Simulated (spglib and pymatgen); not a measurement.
Simulated powder pattern, Cu Kα, λ = 1.54184 Å (kinematic, ideal powder, no thermal factors, no anomalous dispersion; the 14 strongest lines at most, above 1 %, up to 2θ = 90°):

```
2θ (°)  I/Imax (%)
------  ----------
17.49           21
19.29           13
25.62          100
25.94           57
26.06           19
27.81           12
29.87           11
35.42           21
38.48           40
39.15           23
42.71           36
49.74           23
50.32           13
51.74           13
```

### Question
Which structure gives this pattern?
A) HoPS, Pnma (No. 62), a = 5.3327 Å, b = 5.2945 Å, c = 16.6429 Å, α = β = γ = 90.00°
B) NdHo3S6, P2₁/m (No. 11), a = 11.0250 Å, b = 3.9669 Å, c = 11.2946 Å, α = γ = 90.00°, β = 108.79°
C) LaHo3S6, P2₁/m (No. 11), a = 11.0646 Å, b = 3.9955 Å, c = 11.3274 Å, α = γ = 90.00°, β = 108.85°
D) Ho3GaS6, Cmc2₁ (No. 36), a = 10.6187 Å, b = 13.2066 Å, c = 6.4169 Å, α = β = γ = 90.00°

### Answer
D, Ho3GaS6, Cmc2₁ (No. 36), a = 10.6187 Å, b = 13.2066 Å, c = 6.4169 Å, α = β = γ = 90.00°

Other candidates: LaHo3S6, DFT-relaxed, Materials Project mp-1188862; HoPS, DFT-relaxed, Materials Project mp-1190574; NdHo3S6, DFT-relaxed, Materials Project mp-1189307.

Structure: Materials Project mp-1189051, relaxed with DFT. (spglib and pymatgen; tolerance 0.01 Å.)
